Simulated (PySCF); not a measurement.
FH3MoN2S, multiplicity 1. Atoms are numbered in the order given.

```xyz
8

Mo    -0.1045    -0.0146    -0.1841
N      0.6533    -0.9821    -1.4101
H      1.3396    -1.6861    -1.7113
S      0.9078    -0.2245     1.6898
F     -1.9064    -0.4990    -0.0235
N      0.0892     1.7988    -0.8006
H      0.4035     2.0611    -1.7395
H      0.0817     2.6066    -0.1681
```
Charge 0, spin multiplicity 1.

Geometry: PBE-D3(BJ)/def2-SVP. The spin state was assumed, not searched. The structure was generated by enumeration; whether it is a known compound was not checked. The def2 effective core potentials stand for the cores of Mo; spin–orbit coupling is left out. The values are those of a single conformer.

Computed with PBE-D3(BJ)/def2-SVP (PySCF).

Frequencies are harmonic and unscaled.

Computed harmonic wavenumbers and intensities:
```tsv
mode	ν (cm⁻¹)	IR (km/mol)	moving atoms (share of kinetic energy)
1	177	3.0	F 33 %, S 33 %, Mo 14 %, N 14 %
2	189	1.3	F 39 %, N 38 %, H 12 %
3	199	0.3	N 24 %, S 24 %, Mo 23 %, F 20 %, H 10 %
4	230	4.0	N 44 %, F 22 %, H 21 %, Mo 8 %
5	250	12.4	N 60 %, H 25 %
6	396	2.1	H 92 %
7	470	77.7	H 78 %, N 21 %
8	507	274.6	H 71 %, N 21 %
9	550	13.9	S 61 %, Mo 19 %, H 16 %
10	580	31.6	H 74 %, N 19 %
11	660	19.0	H 63 %, N 24 %
12	667	101.6	F 65 %, Mo 15 %, N 15 %
13	729	117.6	N 52 %, H 25 %, Mo 18 %
14	979	84.6	N 78 %, Mo 15 %
15	1449	24.3	H 89 %, N 11 %
16	3464	117.6	H 96 %
17	3491	134.1	H 93 %
18	3572	49.4	H 91 %, N 9 %
```
